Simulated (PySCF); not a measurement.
Gas-phase reaction: 2 GeHCl + 3 GeH₄ → GeH₂Cl₂ + 2 Ge₂H₆

Computed with PySCF and rigid-rotor harmonic-oscillator thermochemistry at 1 bar. † marks an energy on the PBE0/def2-TZVP geometry and frequencies; other levels use their own. CCSD(T) freezes the core. 6-31G* has spherical d functions here. All species are closed-shell singlets. B3LYP is the form with VWN-RPA correlation. Ge: all electrons, no relativistic terms. GeHCl: computed as isolated molecules; such fragments, hydroxides, amides, oligomers or adducts are transient or little studied in the gas. CCSD(T) isn't extrapolated to the basis-set limit; its ΔH°(298 K) is -260.4 kJ in def2-SVP and -288.4 kJ in def2-TZVPP. The harmonic model lacks anharmonicity and excited electronic states, which grow with temperature; levels with a mode under 35 cm⁻¹ are left out. Internal rotation in Ge₂H₆ is treated as a harmonic vibration of one conformer, which makes the entropy rough.

ΔH° and ΔS° at 298 K: B3LYP/6-31G* -208 kJ, -278 J/K; B3LYP/def2-TZVP† -213 kJ, -280 J/K; BLYP/def2-TZVP† -177 kJ, -280 J/K; CCSD(T)/def2-TZVPP† -288 kJ, -280 J/K.

### Question
With the heat capacities included, give log10 K (1 bar) at 600, 1200, 1400, 1800, 2500 K from B3LYP/6-31G*, B3LYP/def2-TZVP†, BLYP/def2-TZVP†, CCSD(T)/def2-TZVPP†.

### Answer
| T (K) | B3LYP/6-31G* | B3LYP/def2-TZVP† | BLYP/def2-TZVP† | CCSD(T)/def2-TZVPP† |
|---|---|---|---|---|
| 600 | 3.8 | 4.1 | 1.0 | 10.7 |
| 1200 | -4.6 | -4.5 | -6.0 | -1.2 |
| 1400 | -5.7 | -5.6 | -7.0 | -2.8 |
| 1800 | -7.1 | -7.1 | -8.1 | -4.9 |
| 2500 | -8.3 | -8.3 | -9.1 | -6.8 |
